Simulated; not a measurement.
The pair A = PH3 (SMILES P) (first 4 atoms), B = CH3NO (SMILES NC=O); geometry from B3LYP-D3(BJ)/def2-TZVP.
(charge 0, multiplicity 1):
| atom | x (Å) | y (Å) | z (Å) |
|---|---|---|---|
| P | -0.4628 | -0.2647 | -0.3723 |
| H | 0.8682 | 0.1849 | -0.5212 |
| H | -0.7197 | -0.3456 | -1.7664 |
| H | -1.0091 | 1.0297 | -0.2239 |
| N | -0.3023 | -1.1568 | 3.0355 |
| C | 0.2688 | 0.0430 | 3.2816 |
| O | 0.5011 | 0.8879 | 2.4421 |
| H | -0.5643 | -1.3903 | 2.0871 |
| H | -0.4675 | -1.8136 | 3.7771 |
| H | 0.5127 | 0.1906 | 4.3494 |

Cores are frozen in the correlated methods. MP2 and its Hartree–Fock in aug-cc-pV(T+d)Z are density fitted.

Codes used: unnamed code (Gaussian orbitals). Values without a source in brackets are computed.

The counterpoise-corrected interaction energy is E(AB) − E(A in the pair's basis) − E(B in the pair's basis). Total energies (hartree):

| level | AB | A in the pair's basis | B in the pair's basis |
|---|---|---|---|
| HF/aug-cc-pV(D+d)Z | -511.4436983 | -342.4779902 | -168.9638285 |
| MP2/aug-cc-pV(D+d)Z | -512.1000774 | -342.6205694 | -169.4742187 |
| HF/aug-cc-pV(T+d)Z | -511.4974890 | -342.4908050 | -169.0047968 |
| MP2/aug-cc-pV(T+d)Z | -512.2910321 | -342.6641390 | -169.6207931 |
| CCSD(T)/aug-cc-pV(D+d)Z | -512.1697827 | -342.6552904 | -169.5095987 |

Q: Work out the counterpoise-corrected interaction energy at the basis-set limit: extrapolate the MP2 correlation part as X⁻³, take Hartree–Fock from the larger set, and add the CCSD(T) − MP2 difference of aug-cc-pV(D+d)Z.

A: 
1. Differences (1 hartree = 627.509 kcal/mol): HF/aug-cc-pV(D+d)Z -1.179; MP2/aug-cc-pV(D+d)Z -3.319; HF/aug-cc-pV(T+d)Z -1.184; MP2/aug-cc-pV(T+d)Z -3.828; CCSD(T)/aug-cc-pV(D+d)Z -3.071.
2. Correlation parts, MP2 less HF: -2.140 in aug-cc-pV(D+d)Z (X = 2), -2.644 in aug-cc-pV(T+d)Z (X = 3).
3. Limit (3³·(-2.644) − 2³·(-2.140))/(3³ − 2³) = -2.856; with HF/aug-cc-pV(T+d)Z it gives -4.040.
4. CCSD(T) less MP2 in aug-cc-pV(D+d)Z: 0.248.
Result: -3.79 kcal/mol, against -3.32 at MP2/aug-cc-pV(D+d)Z. It is an estimate of this method's limit, not of the exact value.

The program is a code for electronic structure.
